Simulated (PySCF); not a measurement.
Computed properties of AlCl2, SMILES [Cl][Al+][Cl], charge +1

AlCl2, SMILES [Cl][Al+][Cl], charge +1. Geometry optimised at ωB97X-D3(BJ)/def2-TZVP. The multiplicity is an assumed one; other spin states were not compared. The isomer is the one that the SMILES or the coordinates give; other isomers of the formula were not compared. One conformer was computed; it need not be the lowest. All values are computed for the isolated molecule unless a solvent is named; none is compared with measurement here.

**Structure.** The optimised structure has D∞h symmetry. All 4 harmonic modes at ωB97X-D3(BJ)/def2-TZVP (PySCF) are real, so it is a minimum. With heavy atoms numbered as in [Al+:1]([Cl:2])[Cl:3], the shortest bond between them is Al1–Cl2 at 1.993 Å and the longest Al1–Cl3 at 1.993 Å.

**Vibrations.** The strongest infrared lines (harmonic, unscaled, degenerate partners summed) lie at 821 cm⁻¹ (182 km/mol, Al 72 %, Cl 28 %), 139 cm⁻¹ (104 km/mol, Al 72 %, Cl 28 %). The softest mode is at 139 cm⁻¹ and the zero-point energy is 2.2 kcal/mol.

**Electronic structure.** M06-2X/def2-TZVPD (PySCF) places the frontier levels at -17.24 and -8.12 eV, a gap of 9.12 eV and a mean polarisability of 42.2 bohr³. PBE/def2-TZVPD (PySCF) at the same geometry gives -14.51 and -9.56 eV, so its gap is 4.17 eV narrower. An orbital gap is neither the optical nor the fundamental gap.

**Excitations.** TDDFT-M06-2X/def2-SVPD (PySCF) has S1 at 5.59 eV (222 nm, f = 0.000, dark); the most intense of the 10 singlets computed lies at 6.12 eV (f = 0.08). Strengths of degenerate partners are summed. T1 (TDA) is at 5.30 eV. TDDFT-PBE/def2-SVPD (PySCF) puts S1 at 5.08 eV. No vertical singlet excitation falls in the visible range (under 3.1 eV).
